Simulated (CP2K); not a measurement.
Consider 3-acetylfuran at its PBE geometry (Å).

```xyz
14

C    -2.1362   -0.3098   -0.4514
C    -1.1847    0.6485    0.2331
O    -1.5805    1.6794    0.7834
C     0.2530    0.3106    0.2179
C     0.9408   -0.8240   -0.3486
C     2.2646   -0.6414   -0.0875
O     2.4550    0.5387    0.6082
C     1.2284    1.0962    0.7843
H    -2.0715   -1.3089    0.0047
H    -1.8669   -0.4244   -1.5120
H    -3.1603    0.0669   -0.3702
H     0.5045   -1.6632   -0.8789
H     3.1638   -1.2059   -0.3012
H     1.1900    2.0374    1.3181
```

Method: CP2K XAS_TDP, all-electron GAPW, PBEh(45%), aug-cc-pVDZ, TDA, no relativity.

Q: Predict the bright core excitations at the C K edge.

Leading lines: C1 284.47 eV, C2 281.90 eV, C4 281.54 eV, C5 281.92 eV, C6 282.79 eV and C8 282.04 eV. The leading line of an atom is its first one with 35 % of the strongest within 2.5 eV of its lowest line over the strength cut. 

The first six lines of each atom with a strength over 0.0015:

| atom | energy (eV) | states | strength, one atom |
| --- | --- | --- | --- |
| C1 (bonded to C and 3 H) | 283.94 | 1 | 0.0063 |
|  | 284.47 | 1 | 0.0191 |
|  | 284.90 | 1 | 0.0201 |
|  | 285.30 | 1 | 0.0039 |
|  | 285.53 | 1 | 0.0042 |
|  | 285.88 | 1 | 0.0052 |
| C2 (bonded to 2 C and O) | 281.90 | 1 | 0.0653 |
|  | 286.97 | 1 | 0.0033 |
|  | 287.95 | 1 | 0.0027 |
|  | 288.37 | 1 | 0.0023 |
|  | 288.56 | 1 | 0.0063 |
|  | 288.85 | 1 | 0.0016 |
| C4 (bonded to 3 C) | 281.54 | 1 | 0.0226 |
|  | 283.93 | 1 | 0.0037 |
|  | 284.73 | 1 | 0.0345 |
|  | 286.01 | 1 | 0.0035 |
|  | 286.88 | 1 | 0.0056 |
|  | 287.08 | 1 | 0.0041 |
| C5 (bonded to 2 C and H) | 281.92 | 1 | 0.0500 |
|  | 284.46 | 1 | 0.0103 |
|  | 285.59 | 1 | 0.0042 |
|  | 285.70 | 1 | 0.0029 |
|  | 286.10 | 1 | 0.0029 |
|  | 286.44 | 1 | 0.0032 |
| C6 (bonded to C, O and H) | 282.79 | 1 | 0.0535 |
|  | 285.74 | 1 | 0.0175 |
|  | 286.42 | 1 | 0.0208 |
|  | 286.71 | 1 | 0.0026 |
|  | 287.16 | 1 | 0.0024 |
|  | 287.23 | 1 | 0.0069 |
| C8 (bonded to C, O and H) | 282.04 | 1 | 0.0544 |
|  | 286.22 | 1 | 0.0165 |
|  | 286.93 | 1 | 0.0047 |
|  | 287.15 | 1 | 0.0153 |
|  | 287.34 | 1 | 0.0024 |
|  | 287.47 | 1 | 0.0018 |

Lines are vertical, at one geometry, with no vibrational structure. Without a correction of the core level, line positions, and the gaps between valence and Rydberg lines, follow the share of exact exchange. At this level such K lines come out 3 to 6 eV under measured ones. These values hold no scalar relativity, about 0.1 eV for C 1s. Rydberg lines, and the discretised continuum above threshold, depend on the basis and the box.

Cost of the run (CP2K, core-level spectrum, PBEh(45%), all-electron, C6H6O2, 14 atoms, basis aug-cc-pVDZ): 2.8 min of wall time on 2 threads of Arm Neoverse V2, shared host.

[Banner, clock and machine lines of the logs are left out without a mark of their own.]

[Logs are printed without paths, hosts, clocks, repeated set-up lines and the standing remarks that a program may print on its own settings, such as how far it seeks lower states.]

[Hosts, paths, dates, database ids (printed as entryN), source tags and the programs' standing remarks are cut or masked in the printed files.]
